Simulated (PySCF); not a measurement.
Gas-phase reaction: H3SiPH2 + NH3 ⇌ PH3 + H3SiNH2

Computed with PySCF and rigid-rotor harmonic-oscillator thermochemistry at 1 bar. † marks an energy on the PBE0/def2-TZVP geometry and frequencies; other levels use their own. MP2 and CCSD(T) freeze the core. 6-31G* has spherical d functions here. All species are closed-shell singlets. B3LYP is the form with VWN-RPA correlation. H3SiNH2: computed as isolated molecules; such fragments, hydroxides, amides, oligomers or adducts are transient or little studied in the gas. MP2 isn't extrapolated to the basis-set limit; its ΔH°(298 K) is -33.5 kJ in def2-SVP and -31.3 kJ in def2-TZVPP. CCSD(T) isn't extrapolated to the basis-set limit; its ΔH°(298 K) is -31.7 kJ in def2-SVP and -29.6 kJ in def2-TZVPP. The harmonic model lacks anharmonicity and excited electronic states, which grow with temperature; levels with a mode under 35 cm⁻¹ are left out. Internal rotation in H3SiPH2, H3SiNH2 is treated as a harmonic vibration of one conformer, which makes the entropy rough.

| level | ΔE electronic, kJ | ΔH°(298 K), kJ | ΔS°(298 K), J/K | ΔG°(1200 K), kJ |
|---|---|---|---|---|
| B3LYP/6-31G* | -25 | -31 | 1 | -32 |
| CCSD(T)/def2-SVP† | -25 | -32 | 2 | -34 |
| MP2/def2-TZVPP† | -25 | -31 | 2 | -33 |
| PBE/def2-SVP | -15 | -22 | 0 | -21 |
| PBE0/def2-SVP† | -17 | -23 | 2 | -25 |
ΔH° is lowest at CCSD(T)/def2-SVP† and highest at PBE/def2-SVP. No reference value is set beside these.
